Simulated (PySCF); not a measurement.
Gas-phase reaction: InH2Cl + InF3 + InCl → 2 HCl + 3 InF

Method: PySCF energies plus ideal-gas RRHO corrections (1 bar). † marks an energy on the PBE0/def2-TZVP geometry and frequencies; other levels use their own. All species are closed-shell singlets. B3LYP is the form with VWN-RPA correlation. In: scalar-relativistic def2 core potential, no spin-orbit coupling. InH2Cl: computed as isolated molecules; such fragments, hydroxides, amides, oligomers or adducts are transient or little studied in the gas.

PBE0/def2-SVP† gives ΔH°(298 K) = 6 kJ.

Task: What do B3LYP/def2-TZVP†, PBE0/def2-TZVP, BLYP/def2-TZVP† give?

Result: B3LYP/def2-TZVP†: -53 kJ; PBE0/def2-TZVP: -2 kJ; BLYP/def2-TZVP†: -84 kJ. For scale, ΔH°(298 K) is 6 kJ at this level, 11 kJ at ωB97M-V/def2-TZVP†, and runs from -289 to 46 kJ over the 18 levels computed.
